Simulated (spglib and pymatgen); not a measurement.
# Sm: a form to analyse

```
CELL_PARAMETERS angstrom
      3.69867     0.00000     0.00000
     -1.84933     3.20314     0.00000
      0.00000     0.00000     5.79921
ATOMIC_POSITIONS crystal
  Sm 0.33333 0.66667 0.25000
  Sm 0.66667 0.33333 0.75000
```

Q: Compute the reciprocal basis b1, b2, b3 (a_i·b_j = 2π δ_ij).

A: rows in 1/Å:
```
1.6988  0.9808  0.0000
0.0000  1.9616  0.0000
0.0000  0.0000  1.0835
```

Zone volume 3.610 Å⁻³.

Q: How many irreducible k-points remain of a Γ-centred 10×10×6 mesh, with time reversal?

A: 56 of 600.

The structure is the DFT-relaxed one (GGA, GGA+U or r2SCAN) of Materials Project entry mp-68. Analysis: spglib and pymatgen, 0.01 Å.
